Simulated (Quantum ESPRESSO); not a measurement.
Worked example: self-consistent single point of Mo (Im-3m, 1 atom in the cell) in Quantum ESPRESSO

Method: PBE, PSlibrary ultrasoft (PBE, semicore) pseudopotentials (plane waves; Quantum ESPRESSO).

This input was run:

```fortran
&control
  calculation = 'scf',
  prefix = 'pwscf',
  outdir = './tmp',
  pseudo_dir = './',
  tprnfor = .true.,
  tstress = .true.,
/
&system
  ibrav = 0,
  nat = 1,
  ntyp = 1,
  ecutwfc = 55,
  ecutrho = 330,
  occupations = 'smearing',
  smearing = 'gaussian',
  degauss = 0.0036749,
/
&electrons
  conv_thr = 1e-10,
  mixing_beta = 0.7,
/
ATOMIC_SPECIES
Mo    95.9500  Mo.pbe-spn-rrkjus_psl.1.0.0.UPF
ATOMIC_POSITIONS alat
Mo    0.0000000000    0.0000000000    0.0000000000
K_POINTS automatic
10 10 10  0 0 0
CELL_PARAMETERS angstrom
  -1.5750000000     1.5750000000     1.5750000000
   1.5750000000    -1.5750000000     1.5750000000
   1.5750000000     1.5750000000    -1.5750000000
```

Output (repeated stretches shortened):

```
     file Mo.pbe-spn-rrkjus_psl.1.0.0.UPF: wavefunction(s)  4S renormalized
     Message from routine setup:
     using ibrav=0 with symmetry is DISCOURAGED, use correct ibrav instead
     G-vector sticks info
     --------------------
     sticks:   dense  smooth     PW     G-vecs:    dense   smooth      PW
     Sum         657     437    173                10761     5775    1433

     bravais-lattice index     =            0
     lattice parameter (alat)  =       5.1551  a.u.
     unit-cell volume          =     105.4625 (a.u.)^3
     number of atoms/cell      =            1
     number of atomic types    =            1
     number of electrons       =        14.00
     number of Kohn-Sham states=           11
     kinetic-energy cutoff     =      55.0000  Ry
     charge density cutoff     =     330.0000  Ry
     scf convergence threshold =      1.0E-10
     mixing beta               =       0.7000
     number of iterations used =            8  plain     mixing
     Exchange-correlation= PBE
                           (   1   4   3   4   0   0   0)

     crystal axes: (cart. coord. in units of alat)
               a(1) = (  -0.577350   0.577350   0.577350 )
               a(2) = (   0.577350  -0.577350   0.577350 )
               a(3) = (   0.577350   0.577350  -0.577350 )

     reciprocal axes: (cart. coord. in units 2 pi/alat)
               b(1) = (  0.000000  0.866025  0.866025 )
               b(2) = (  0.866025  0.000000  0.866025 )
               b(3) = (  0.866025  0.866025  0.000000 )

     ./Mo.pbe-spn-rrkjus_psl.1.0.0.UPF
     Pseudo is Ultrasoft + core correction, Zval = 14.0
     Using radial grid of 1229 points,  6 beta functions with:
     Q(r) pseudized with 0 coefficients

     atomic species   valence    mass     pseudopotential
     Mo               14.00    95.95000     Mo( 1.00)

     48 Sym. Ops., with inversion, found

   Cartesian axes

     site n.     atom                  positions (alat units)
         1        Mo     tau(   1) = (   0.0000000   0.0000000   0.0000000  )

     number of k points=    47  Gaussian smearing, width (Ry)=  0.0037
                       cart. coord. in units 2pi/alat
        k(    1) = (   0.0000000   0.0000000   0.0000000), wk =   0.0020000
        k(    2) = (   0.0866025   0.0866025   0.0000000), wk =   0.0240000
        k(    3) = (   0.1732051   0.1732051   0.0000000), wk =   0.0240000
   [... 44 lines left out ...]

     Dense  grid:    10761 G-vectors     FFT dimensions: (  30,  30,  30)

     Smooth grid:     5775 G-vectors     FFT dimensions: (  25,  25,  25)

     Initial potential from superposition of free atoms

     starting charge      13.9991, renormalised to      14.0000

     Self-consistent Calculation

     iteration #  1     ecut=    55.00 Ry     beta= 0.70
     Davidson diagonalization with overlap
     ethr =  1.00E-02,  avg # of iterations =  3.3

     Threshold (ethr) on eigenvalues was too large:
     Diagonalizing with lowered threshold

     Davidson diagonalization with overlap
     ethr =  2.67E-04,  avg # of iterations =  1.6

     total energy              =    -139.50098120 Ry
     estimated scf accuracy    <       0.03972973 Ry

     iteration #  2     ecut=    55.00 Ry     beta= 0.70
     Davidson diagonalization with overlap
     ethr =  2.84E-04,  avg # of iterations =  2.1

     total energy              =    -139.51136579 Ry
     estimated scf accuracy    <       0.00559891 Ry

     iteration #  3     ecut=    55.00 Ry     beta= 0.70
     Davidson diagonalization with overlap
     ethr =  4.00E-05,  avg # of iterations =  2.1

     total energy              =    -139.51236205 Ry
     estimated scf accuracy    <       0.00011021 Ry

   [... 3 blocks of this kind left out ...]

     iteration #  7     ecut=    55.00 Ry     beta= 0.70
     Davidson diagonalization with overlap
     ethr =  1.24E-10,  avg # of iterations =  2.0

     total energy              =    -139.51237409 Ry
     estimated scf accuracy    <          9.9E-10 Ry

     iteration #  8     ecut=    55.00 Ry     beta= 0.70
     Davidson diagonalization with overlap
     ethr =  7.08E-12,  avg # of iterations =  2.1

     End of self-consistent calculation

          k = 0.0000 0.0000 0.0000 (   683 PWs)   bands (ev):

   -39.8870 -13.1613 -13.1613 -13.1613  14.1365  20.0241  20.0241  20.0241
    23.0467  23.0467  36.3452

          k = 0.0866 0.0866 0.0000 (   706 PWs)   bands (ev):

   -39.8632 -13.3045 -13.2056 -13.1625  14.5679  19.7832  19.9731  20.4377
    22.7294  23.0565  36.6380

   [... 45 blocks of this kind left out ...]

     the Fermi energy is    21.5014 ev

!    total energy              =    -139.51237409 Ry
     estimated scf accuracy    <          5.9E-12 Ry
     smearing contrib. (-TS)   =      -0.00009419 Ry
     internal energy E=F+TS    =    -139.51227990 Ry

     The total energy is F=E-TS. E is the sum of the following terms:
     one-electron contribution =     -17.97077844 Ry
     hartree contribution      =      17.76938466 Ry
     xc contribution           =     -19.48336748 Ry
     ewald contribution        =    -119.82751864 Ry

     convergence has been achieved in   8 iterations

     Forces acting on atoms (cartesian axes, Ry/au):

     atom    1 type  1   force =     0.00000000    0.00000000    0.00000000

     Total force =     0.000000     Total SCF correction =     0.000000

          total   stress  (Ry/bohr**3)                   (kbar)     P=       11.13
   0.00007565  -0.00000000  -0.00000000           11.13       -0.00       -0.00
  -0.00000000   0.00007565  -0.00000000           -0.00       11.13       -0.00
  -0.00000000  -0.00000000   0.00007565           -0.00       -0.00       11.13

   JOB DONE.
```

The run converged in 8 iterations.

The starting cell has typed, rounded lattice constants, without a prior relaxation at this level. Spin polarisation is off.
